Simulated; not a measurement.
# Sc2NO2 MXene monolayer in a perpendicular field, part 2 of 3

Wanted: the out-of-plane response of the Sc2NO2 MXene monolayer. A positive field points along +c.

Plane-wave DFT, PBE-D3(BJ), built-in PAW.

So far. Step 2 (Relaxing the slab): The lattice constant a goes from 3.155 to 3.228 Å.

## Step 3: Atoms held, field 0, start network

A sawtooth potential applies the field, turning back in the middle of the vacuum. With the dipole correction the typed value is the field outside the slab. The induced dipole is small, so the SCF threshold is tight.

The cell differs from the one that the last finished run ended in (c 40.822 → 22.406 Å).

input.yaml

```yaml
crystal:
  lattice:
    - [3.2275994101, 0.0, 0.0]
    - [-1.613799705, 2.7951830824, 0.0]
    - [0.0, 0.0, 22.405537135]
  atoms:
    - { symbol: O, position: [0.3333333333, 0.6666666667, 0.40168642] }
    - { symbol: Sc, position: [0.6666666667, 0.3333333333, 0.4370346768] }
    - { symbol: "N", position: [0.0, 0.0, 0.5] }
    - { symbol: Sc, position: [0.3333333333, 0.6666666667, 0.5629653232] }
    - { symbol: O, position: [0.6666666667, 0.3333333333, 0.59831358] }
kpoints:
  mp_grid: { grid: [18, 18, 1] }
  band_path:
    path: [[0, 0, 0], [0.5, 0, 0], [0.33333333, 0.33333333, 0], [0, 0, 0]]
    npoints: 16
hamiltonian:
  xc: pbe
  dispersion: d3bj
scf:
  occupations: { method: fermi_dirac, width: 0.05 }
  convergence: { dr2_threshold: 1.0e-10 }
efield:
  axis: 3
  dipole_correction: true
  ramp_position: 0.97
  ramp_width: 0.06
  amplitude: 0
output:
  dos: { projected: true, e_range: [-6, 5] }
  bader: true
  write_potential: true
  write_density: true
  volumetric_format: npy
  elf: true
```

Command:

```bash
$ dft run input.yaml --threads 4 --pin off --max-ram 6144MiB --backend cpu --events-out ev --progress --plain --runs-dir out
```

Numbers of over 12 decimals in the logs are rounded to 6 here.

Log:

```text
[...]
Crystal: 5 atoms, lattice volume = 202.137 Å³
Basis set: ecut = 420 eV, 4011 PW (Γ)
Bands: 25, of which v1, the nominal top of the filled ones, is band 20 counted from 1 (19 counted from 0)
Symmetry: 6 space group operations
k-points: 37 of 324 (time reversal used)
[...]
SCF iter   1: F=—  HF=-5798.255607 eV  |F-HF|=—  |Δ(HF+E_count)|=         —  Δρ=3.97e-3  dr2=1.97e-2  ethr=1.77e-3  p=0.000 e·Å  D=6.36e-14 V/Å  ΔV_dip=-0.00 eV  dr2_dipole=9.11e-10  V_vac-E_F(+/−)=7.30/7.30 eV  ⟨swp⟩=5.7  Hψ=4273  notcnv=0
efield: sawtooth ramp at fractional position 0.9700 (set: `efield.ramp_position`, or a place that a band, a saddle search or an elastic batch's reference lends), width 0.0600; the density the first Hamiltonian is built on has a dipole p = 0.000 e·Å; the dipole correction subtracts the counter field D = 6.36e-14 V/Å, which shifts the + side's vacuum level by -0.00 eV against the − side's; the planar-averaged density in the ramp window peaks in size at 4.2e-6 e/Å³
[...]
SCF iter   2: F=—  HF=-5798.256129 eV  |F-HF|=—  |Δ(HF+E_count)|=   5.22e-4  Δρ=1.67e-3  dr2=3.75e-3  ethr=5.05e-5  p=-0.000 e·Å  D=-1.09e-6 V/Å  ΔV_dip=0.00 eV  dr2_dipole=2.42e-10  V_vac-E_F(+/−)=7.31/7.31 eV  ⟨swp⟩=2.1  Hψ=1846  notcnv=0  defer=37
[...]
SCF iter  10: F=-5798.255277 eV  HF=-5798.255277 eV  |F-HF|=3.73e-11  |Δ(HF+E_count)|=  5.73e-11  Δρ=8.27e-8  dr2=1.40e-11  ethr=1.00e-12  p=0.000 e·Å  D=7.56e-10 V/Å  ΔV_dip=-0.00 eV  dr2_dipole=3.17e-16  V_vac-E_F(+/−)=7.32/7.32 eV  ⟨swp⟩=9.4  Hψ=3099  notcnv=0
SCF 1 converged in 10 iterations: F = -5798.255277 eV  dr2 = 1.40e-11
[...]
NSCF: frozen V_eff on 49 k-points
efield: sawtooth ramp at fractional position 0.9700 (kept from the solve that this one continues, or follows in the run), width 0.0600; the density the first Hamiltonian is built on has a dipole p = 0.000 e·Å; the dipole correction subtracts the counter field D = 7.56e-10 V/Å, which shifts the + side's vacuum level by -0.00 eV against the − side's; the planar-averaged density in the ramp window peaks in size at 1.6e-6 e/Å³
[...]
SCF converged after 10 iterations
Free energy (F): -5798.255277 eV
[...]
Internal energy: -5798.234540 eV  (E = F + TS)
E sigma→0 (E₀):  -5798.244908 eV
Entropy (-TS):   -0.020736 eV (-4.147 meV/atom)
Fermi energy:    -2.661252 eV
Dipole field:    D = -0.000000 V/Å  (p = -0.000000 e·Å, saw-weighted, corrected)
Work function:   Φ+ = 7.3192 eV   Φ− = 7.3193 eV
Levels:          The Fermi level and band energies are counted from a zero that moves with the ramp; work functions are not
[...]
--- Band table (eV; the first three rows and the last of 37) ---
  k-point 0: bands = [... 16 lower, -4.5731, -2.7075, -2.0609, -2.0609, 1.9493, 1.9493, 2.1207, 2.7509, ... 1 higher]
  k-point 1: bands = [... 16 lower, -4.5380, -2.6516, -2.2123, -2.1158, 1.9561, 2.0197, 2.0812, 2.7447, ... 1 higher]
  k-point 2: bands = [... 16 lower, -4.4492, -2.6266, -2.5047, -2.2626, 1.8255, 2.1680, 2.2064, 2.7391, ... 1 higher]
  k-point 36: bands = [... 16 lower, -4.2400, -4.0413, -3.2209, -3.2209, 1.8970, 2.5276, 2.5276, 2.8080, ... 1 higher]
--- Bader charges: 5 sites ---
  site symbol  charge [e]  shift [e]
     0      O     -1.1930     0.0013
     1     Sc      1.9304     0.0010
     2      N     -1.4748     0.0006
     3     Sc      1.9303     0.0010
     4      O     -1.1930     0.0013
  estimated error of the sums over rays = 4.3e-4 e
```

Run time: 14 s. Hardware: 4 threads of Intel Xeon Platinum 8488C (Sapphire Rapids), shared host; peak memory 0.62 GiB.

In the SCF lines HF is the Harris–Foulkes energy and dr2 the Hartree energy of the density residual, in eV; the loop may stop once dr2 is under the threshold and the program's other checks hold. Hψ counts applications of the Hamiltonian.

This step gave:

| Property | Result |
| --- | --- |
| energy at zero smearing | -5798.2449 eV |
| work function, upper face | 7.319 eV |
| dipole along the normal | -2.58e-8 e·Å |

Running mean over a fixed 2.5 Å (it still follows the layers) of the planar mean; the ramp of the sawtooth is left out. Table of electron's electrostatic potential energy less the Fermi level by z:

```csv
z (Å),electron's electrostatic potential energy less the Fermi level (eV)
3,7.32
4,7.32
5,7.32
6,7.31
7,7.10
8,3.17
9,-3.76
10,-6.87
11,-4.95
12,-6.52
13,-5.35
14,0.226
15,6.30
16,7.29
17,7.32
18,7.32
19,7.32
```

The density of states has structure finer than the step of the table below, so its rows give means over 0.25 eV, whole bins alone (the curve runs from -6 to 1.99 eV). Peaks (eV: height): -2.580: 21.4, -2.330: 13.6, -1.860: 15.4, -1.700: 13.7, -1.590: 12.7, -0.600: 29.6, -0.540: 12.6.

Table of density of states by energy, zero at the Fermi level; means over each step:

```csv
energy (eV),density of states (states/eV a cell)
-4.00,0
-3.75,0.00417
-3.50,1.10
-3.25,2.91
-3.00,3.45
-2.75,3.24
-2.50,9.23
-2.25,7.30
-2.00,7.51
-1.75,9.44
-1.50,4.16
-1.25,0.526
-1.00,1.46
-0.75,4.90
-0.50,10.3
-0.25,2.92
0.00,2.43
0.25,1.96
0.50,0.524
0.75,0
```

Projected DOS per atom over height of the atomic layer and energy from the Fermi level. Layers: O Sc N Sc O from below.

Ten even steps from '_' (0.00 states/eV) to '@' (3.33 states/eV), each cell a mean:
```
__________
__________
__________
__________
____::____
..__==__..
--__@@__--
==..**..==
____..____
--______--
@@::::::@@
**::--::**
##::--::##
..__::__..
....::....
__________
__________
__________
__________
__________
__________
__________
```
Columns: height of the atomic layer (Å) from 9 to 13.4 (not evenly spaced); rows upwards: energy from the Fermi level (eV) from -5.96 to 1.96.

Electronic bands along the path, in eV, zero at the Fermi level:

```csv
point,band 17,band 18,band 19,band 20,band 21,band 22,band 23,band 24
Γ,-1.91,-0.05,0.60,0.60,4.61,4.61,4.78,5.41
halfway,-1.72,-0.81,-0.10,0.11,4.23,5.16,5.34,5.69
M,-1.33,-0.90,-0.46,-0.46,4.22,5.49,5.71,5.71
halfway,-1.62,-0.97,-0.60,-0.47,4.48,5.34,5.37,5.53
K,-1.58,-1.38,-0.56,-0.56,4.56,5.19,5.19,5.47
halfway,-1.84,-0.73,-0.38,0.03,4.31,5.17,5.53,5.72
Γ,-1.91,-0.05,0.60,0.60,4.61,4.61,4.78,5.41
```

Electrostatic potential energy in the ca plane at fractional y = 0.333, with atoms of Sc and O within 0.2 Å of it. With pseudopotentials it is smooth inside the atoms' cores, unlike the true potential.

Values in eV, 5 rows by 16 columns, each cell a mean:
```
  5   5   5   5   5   4  -7 -27  -6   0  -8  -7   5   5   5   5
  5   5   5   5   4   3 -15 -41 -14   1 -21 -26   5   5   5   5
  5   5   5   5   5   3  -7 -28  -7   0  -8  -8   5   5   5   5
  5   5   5   5   5   4   1  -3   0  -4  -9   1   4   5   5   5
  5   5   5   5   5   4   1  -3   0  -4  -9   1   4   5   5   5
```
Columns run along c (16.0 Å, from fractional 0.11 to 0.83 of the cell; values clipped at the 3rd and 97th percentile), rows up along a (3.2 Å). Atoms in or near the plane, at fractional coordinates: Sc at (0.44, 0.67), O at (0.60, 0.67).

Valence density in the ca plane at fractional y = 0.333, with atoms of Sc and O within 0.2 Å of it. It is the smooth field of the valence electrons, not physical close to the nuclei.

Values in e/Å³, 5 rows by 16 columns, each cell a mean:
```
0.0 0.0 0.0 0.0 0.0 0.0 0.0 0.2 2.2 0.5 0.1 0.6 1.3 0.1 0.0 0.0
0.0 0.0 0.0 0.0 0.0 0.0 0.0 0.5 6.2 1.2 0.1 1.7 4.4 0.1 0.0 0.0
0.0 0.0 0.0 0.0 0.0 0.0 0.0 0.2 2.4 0.5 0.1 0.7 1.4 0.1 0.0 0.0
0.0 0.0 0.0 0.0 0.0 0.0 0.0 0.3 0.3 0.3 0.3 0.3 0.1 0.0 0.0 0.0
0.0 0.0 0.0 0.0 0.0 0.0 0.0 0.3 0.2 0.3 0.3 0.3 0.1 0.0 0.0 0.0
```
Columns run along c (16.0 Å, from fractional 0.06 to 0.78 of the cell), rows up along a (3.2 Å). Atoms in or near the plane, at fractional coordinates: Sc at (0.44, 0.67), O at (0.60, 0.67).

ELF in the ca plane at fractional y = 0.333, with atoms of Sc and O within 0.2 Å of it. It is the smooth field of the valence electrons, not physical close to the nuclei.

Ten even steps from '0' (0.00) to '9' (0.81), each cell a mean:
```
00000000000000000011114552243113699752000000
00000000000000000000058686111138989973100000
00000000000000000000177267100148858974100000
00000000000000000000048785111137999973100000
00000000000000000012223441243112588742000000
00000000000000000135663112685212122210000000
00000000000000000136886214786223100000000000
00000000000000000125652112685211123210000000
```
Columns run along c (16.0 Å, from fractional 0.06 to 0.78 of the cell), rows up along a (3.2 Å). Atoms in or near the plane, at fractional coordinates: Sc at (0.44, 0.67), O at (0.60, 0.67).

The work function of the upper face is 7.32 eV.

## Step 4: Single point, field 0.05 V/Å

input.yaml, as its differences from that of step 3:

```diff
@@ -27,6 +27,4 @@
   ramp_width: 0.06
-  amplitude: 0
+  amplitude: 0.05
 output:
-  dos: { projected: true, e_range: [-6, 5] }
-  bader: true
   write_potential: true
@@ -34,2 +32 @@
   volumetric_format: npy
-  elf: true
```

Log:

```text
[...]
Crystal: 5 atoms, lattice volume = 202.137 Å³
Basis set: ecut = 420 eV, 4011 PW (Γ)
Bands: 25, of which v1, the nominal top of the filled ones, is band 20 counted from 1 (19 counted from 0)
Symmetry: 6 space group operations
k-points: 37 of 324 (time reversal used)
[...]
k-point 0: bands = [... 16 lower, -4.5731, -2.7075, -2.0609, -2.0609, 1.9492, 1.9492, 2.1206, 2.7508, ... 1 higher]
  k-point 1: bands = [... 16 lower, -4.5381, -2.6516, -2.2124, -2.1158, 1.9560, 2.0196, 2.0812, 2.7447, ... 1 higher]
  k-point 2: bands = [... 16 lower, -4.4492, -2.6266, -2.5047, -2.2626, 1.8254, 2.1680, 2.2062, 2.7391, ... 1 higher]
  k-point 36: bands = [... 16 lower, -4.2356, -4.0414, -3.2262, -3.2157, 1.8969, 2.5199, 2.5352, 2.8080, ... 1 higher]
[key lines of the parts left out:]
SCF converged after 13 iterations
Free energy (F): -5798.255618 eV
Fermi energy:    -2.661288 eV
Dipole field:    D = 0.012220 V/Å  (p = 0.013651 e·Å, saw-weighted, corrected)
```

Wall time 6.2 s (4 threads); peak memory 0.62 GiB; 24 s of CPU time.

The dipole is 0.0137 e·Å.

## Step 5: Atoms held, field -0.05 V/Å

input.yaml, as its differences from that of step 4:

```diff
@@ -27,3 +27,3 @@
   ramp_width: 0.06
-  amplitude: 0.05
+  amplitude: -0.05
 output:
```

Log:

```text
[...]
Crystal: 5 atoms, lattice volume = 202.137 Å³
Basis set: ecut = 420 eV, 4011 PW (Γ)
Bands: 25, of which v1, the nominal top of the filled ones, is band 20 counted from 1 (19 counted from 0)
Symmetry: 6 space group operations
k-points: 37 of 324 (time reversal used)
[...]
k-point 0: bands = [... 16 lower, -4.5731, -2.7075, -2.0609, -2.0609, 1.9492, 1.9492, 2.1206, 2.7508, ... 1 higher]
  k-point 1: bands = [... 16 lower, -4.5381, -2.6516, -2.2124, -2.1158, 1.9560, 2.0196, 2.0812, 2.7447, ... 1 higher]
  k-point 2: bands = [... 16 lower, -4.4492, -2.6266, -2.5047, -2.2626, 1.8254, 2.1680, 2.2062, 2.7391, ... 1 higher]
  k-point 36: bands = [... 16 lower, -4.2356, -4.0414, -3.2262, -3.2157, 1.8969, 2.5199, 2.5352, 2.8080, ... 1 higher]
[key lines of the parts left out:]
SCF converged after 13 iterations
Free energy (F): -5798.255618 eV
Fermi energy:    -2.661288 eV
Dipole field:    D = -0.012220 V/Å  (p = -0.013651 e·Å, saw-weighted, corrected)
```

Run time: 6.2 s. Hardware: 4 threads; peak memory 0.62 GiB; 24 s of CPU time.

The dipole is -0.0137 e·Å.

## Step 6: Single point, field 0.1 V/Å

input.yaml, as its differences from that of step 5:

```diff
@@ -25,5 +25,5 @@
   dipole_correction: true
-  ramp_position: 0.97
-  ramp_width: 0.06
-  amplitude: -0.05
+  ramp_position: 0.9379
+  ramp_width: 0.1243
+  amplitude: 0.1
 output:
```

Log:

```text
[...]
Crystal: 5 atoms, lattice volume = 202.137 Å³
Basis set: ecut = 420 eV, 4011 PW (Γ)
Bands: 25, of which v1, the nominal top of the filled ones, is band 20 counted from 1 (19 counted from 0)
Symmetry: 6 space group operations
k-points: 37 of 324 (time reversal used)
[...]
k-point 0: bands = [... 16 lower, -4.5733, -2.7077, -2.0611, -2.0611, 1.9488, 1.9488, 2.1203, 2.7507, ... 1 higher]
  k-point 1: bands = [... 16 lower, -4.5382, -2.6518, -2.2126, -2.1161, 1.9555, 2.0192, 2.0810, 2.7446, ... 1 higher]
  k-point 2: bands = [... 16 lower, -4.4494, -2.6269, -2.5049, -2.2628, 1.8250, 2.1678, 2.2058, 2.7390, ... 1 higher]
  k-point 36: bands = [... 16 lower, -4.2314, -4.0416, -3.2317, -3.2106, 1.8965, 2.5119, 2.5425, 2.8078, ... 1 higher]
[key lines of the parts left out:]
SCF converged after 14 iterations
Free energy (F): -5798.256641 eV
Fermi energy:    -2.661483 eV
Dipole field:    D = 0.024435 V/Å  (p = 0.027295 e·Å, saw-weighted, corrected)
```

Run time: 6.4 s. Hardware: 4 threads; peak memory 0.62 GiB.

The dipole is 0.0273 e·Å.

## Step 7: Atoms held, field 0.2 V/Å

input.yaml, as its differences from that of step 6:

```diff
@@ -27,3 +27,3 @@
   ramp_width: 0.1243
-  amplitude: 0.1
+  amplitude: 0.2
 output:
```

Log:

```text
[...]
Crystal: 5 atoms, lattice volume = 202.137 Å³
Basis set: ecut = 420 eV, 4011 PW (Γ)
Bands: 25, of which v1, the nominal top of the filled ones, is band 20 counted from 1 (19 counted from 0)
Symmetry: 6 space group operations
k-points: 37 of 324 (time reversal used)
[...]
k-point 0: bands = [... 16 lower, -4.5739, -2.7082, -2.0617, -2.0617, 1.9475, 1.9475, 2.1193, 2.7505, ... 1 higher]
  k-point 1: bands = [... 16 lower, -4.5387, -2.6523, -2.2132, -2.1167, 1.9538, 2.0179, 2.0807, 2.7443, ... 1 higher]
  k-point 2: bands = [... 16 lower, -4.4497, -2.6274, -2.5055, -2.2634, 1.8235, 2.1674, 2.2043, 2.7390, ... 1 higher]
  k-point 36: bands = [... 16 lower, -4.2235, -4.0422, -3.2426, -3.2004, 1.8953, 2.4957, 2.5569, 2.8074, ... 1 higher]
[key lines of the parts left out:]
SCF converged after 14 iterations
Free energy (F): -5798.260735 eV
Fermi energy:    -2.662005 eV
Dipole field:    D = 0.048871 V/Å  (p = 0.054592 e·Å, saw-weighted, corrected)
```

Wall time 6.7 s (4 threads); peak memory 0.61 GiB.

The dipole is 0.0546 e·Å.

## Step 8: Single point, field 0.3 V/Å

input.yaml, as its differences from that of step 7:

```diff
@@ -25,6 +25,8 @@
   dipole_correction: true
-  ramp_position: 0.9379
-  ramp_width: 0.1243
-  amplitude: 0.2
+  ramp_position: 0.9347
+  ramp_width: 0.1307
+  amplitude: 0.3
 output:
+  dos: { projected: true, e_range: [-6, 5] }
+  bader: true
   write_potential: true
@@ -32 +34,2 @@
   volumetric_format: npy
+  elf: true
```

Log:

```text
[...]
Crystal: 5 atoms, lattice volume = 202.137 Å³
Basis set: ecut = 420 eV, 4011 PW (Γ)
Bands: 25, of which v1, the nominal top of the filled ones, is band 20 counted from 1 (19 counted from 0)
Symmetry: 6 space group operations
k-points: 37 of 324 (time reversal used)
[...]
k-point 36: bands = [... 16 lower, -4.2162, -4.0431, -3.2538, -3.1905, 1.8933, 2.4790, 2.5707, 2.8069, ... 1 higher]
--- Bader charges: 5 sites ---
  site symbol  charge [e]  shift [e]
     0      O     -1.2049     0.0013
     1     Sc      1.9296     0.0010
     2      N     -1.4749     0.0006
     3     Sc      1.9311     0.0010
     4      O     -1.1809     0.0013
  estimated error of the sums over rays = 4.5e-4 e
[key lines of the parts left out:]
SCF converged after 14 iterations
Free energy (F): -5798.267559 eV
Fermi energy:    -2.662817 eV
Dipole field:    D = 0.073310 V/Å  (p = 0.081894 e·Å, saw-weighted, corrected)
```

Run time: 15 s. Hardware: 4 threads; peak memory 0.64 GiB.

The dipole is 0.0819 e·Å.

## Step 9: Response, atoms held

This step: plane-wave DFT, PBE-D3(BJ), built-in PAW; response to a field along the normal, atoms held.

The dipoles give the slope, and the difference of two potentials shows where the field is screened.

Numbers from this step:

```
equivalent conductor thickness p/(ε₀AE) : 5.475 Å
distance between the outer atoms        : 4.406 Å
```

Table of dipole of the cell by applied field:

```csv
applied field (V/Å),dipole of the cell (e·Å)
-0.050,-0.0137
0.000,0
0.050,0.0137
0.100,0.0273
0.200,0.0546
0.300,0.0819
```

Local field over the applied field, running mean. From the potentials at -0.05 and 0.05 V/Å; running mean over 2.5 Å. Local field over applied field against z:

z (Å), local field over applied field and a bar:
```
      4.5      1.000 ##############################
      5.0      0.999 ##############################
      5.5      0.997 ##############################
      6.0      0.990 ##############################
      6.5      0.969 #############################
      7.0      0.910 ###########################
      7.5      0.791 #######################
      8.0      0.631 ##################
      8.5      0.452 ############
      9.0      0.289 #######
      9.5      0.167 ###
     10.0      0.097 #
     10.5      0.071 
     11.0      0.076 
     11.5      0.075 
     12.0      0.073 
     12.5      0.106 #
     13.0      0.185 ####
     13.5      0.317 ########
     14.0      0.486 #############
     14.5      0.664 ###################
     15.0      0.817 ########################
     15.5      0.925 ############################
     16.0      0.975 #############################
     16.5      0.992 ##############################
     17.0      0.998 ##############################
     17.5      0.999 ##############################
     18.0      1.000 ##############################
```

The induced electron density oscillates, so the rows of the table below give means over windows of 0.5 Å about each position, cut where the curve ends. Its maxima inside the range that stand out by 2 % of the span (Å: e/Å³ per V/Å): 8.36: 0.00385, 9.26: 0.00191, 10.75: 6.7e-4, 12.40: 7.2e-4, 13.44: -0.00117. Its minima: 8.96: 0.00117, 10.01: -7.2e-4, 11.65: -6.7e-4, 13.14: -0.00191, 14.04: -0.00385.

Electrons, planar mean, per unit field. Induced electron density against z; means over each step:

```csv
z (Å),induced electron density (e/Å³ per V/Å)
4.5,6.7e-7
5.0,2.7e-6
5.5,1.1e-5
6.0,4.0e-5
6.5,1.4e-4
7.0,4.6e-4
7.5,0.00128
8.0,0.00290
8.5,0.00328
9.0,0.00159
9.5,8.1e-4
10.0,-5.5e-4
10.5,2.3e-4
11.0,3.8e-4
11.5,-4.9e-4
12.0,-4.2e-5
12.5,5.0e-4
13.0,-0.00117
13.5,-0.00169
14.0,-0.00352
14.5,-0.00257
15.0,-0.00108
15.5,-3.6e-4
16.0,-1.1e-4
16.5,-3.1e-5
17.0,-8.1e-6
17.5,-2.1e-6
18.0,-5.1e-7
```

By hand: between -0.05 and 0.05 V/Å the dipole changes by 0.02730 e·Å, a slope of 0.2730 e·Å²/V. A perfect conductor of thickness t has p = ε₀AEt, so t = 180.95 × 0.2730 / 9.022 = 5.48 Å (e/ε₀ = 180.95 V·Å, A in Å²).

The induced dipole is that of a conductor 5.48 Å thick.

(Part 2 of 3 ends here.)

[Logs are printed without paths, hosts, clocks, repeated set-up lines and the standing remarks that a program may print on its own settings, such as how far it seeks lower states.]

[Hosts, paths, dates, database ids (printed as entryN), source tags and the programs' standing remarks are cut or masked in the printed files.]

[Maps of the electrostatic potential energy from the program leave out the sawtooth potential of an applied field or a dipole correction, so their vacuum need not be flat; planar profiles and work functions include it.]

[The density of states shown here was stored with 400 of the rows of the run's finer table, so its peaks can read low, often by over a quarter, or be missed, and its means over a window can be off by a tenth or more.]
